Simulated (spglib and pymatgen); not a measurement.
**Ce5NiPb3: a form to analyse**

```yaml
crystal:
  lattice:
    - [9.60609, 0.00000, 0.00000]
    - [-4.80305, 8.31912, 0.00000]
    - [0.00000, 0.00000, 6.41984]
  atoms:
    - { symbol: Ce, position: [0.23853, 0.00000, 0.25000] }
    - { symbol: Ce, position: [0.76147, 0.00000, 0.75000] }
    - { symbol: Ce, position: [0.23853, 0.23853, 0.75000] }
    - { symbol: Ce, position: [0.76147, 0.76147, 0.25000] }
    - { symbol: Ce, position: [0.00000, 0.23853, 0.25000] }
    - { symbol: Ce, position: [0.00000, 0.76147, 0.75000] }
    - { symbol: Ce, position: [0.66667, 0.33333, 0.00000] }
    - { symbol: Ce, position: [0.33333, 0.66667, 0.00000] }
    - { symbol: Ce, position: [0.33333, 0.66667, 0.50000] }
    - { symbol: Ce, position: [0.66667, 0.33333, 0.50000] }
    - { symbol: Ni, position: [0.00000, 0.00000, 0.50000] }
    - { symbol: Ni, position: [0.00000, 0.00000, 0.00000] }
    - { symbol: Pb, position: [0.39544, 0.00000, 0.75000] }
    - { symbol: Pb, position: [0.60456, 0.00000, 0.25000] }
    - { symbol: Pb, position: [0.39544, 0.39544, 0.25000] }
    - { symbol: Pb, position: [0.60456, 0.60456, 0.75000] }
    - { symbol: Pb, position: [0.00000, 0.39544, 0.75000] }
    - { symbol: Pb, position: [0.00000, 0.60456, 0.25000] }
```

Q: Give it as an XYZ file.

A: 
```xyz
18
Lattice="9.6061 0.0000 0.0000 -4.8030 8.3191 0.0000 0.0000 0.0000 6.4198" Properties=species:S:1:pos:R:3 pbc="T T T"
Ce     2.2913     0.0000     1.6050
Ce     7.3147     0.0000     4.8149
Ce     1.1457     1.9844     4.8149
Ce     3.6574     6.3348     1.6050
Ce    -1.1457     1.9844     1.6050
Ce    -3.6574     6.3348     4.8149
Ce     4.8030     2.7730     0.0000
Ce     0.0000     5.5461     0.0000
Ce     0.0000     5.5461     3.2099
Ce     4.8030     2.7730     3.2099
Ni     0.0000     0.0000     3.2099
Ni     0.0000     0.0000     0.0000
Pb     3.7986     0.0000     4.8149
Pb     5.8075     0.0000     1.6050
Pb     1.8993     3.2897     1.6050
Pb     2.9037     5.0294     4.8149
Pb    -1.8993     3.2897     4.8149
Pb    -2.9037     5.0294     1.6050
```

Coordinates from mp-640447 of the Materials Project (computed, not measured). Worked out with spglib and pymatgen to 0.01 Å.
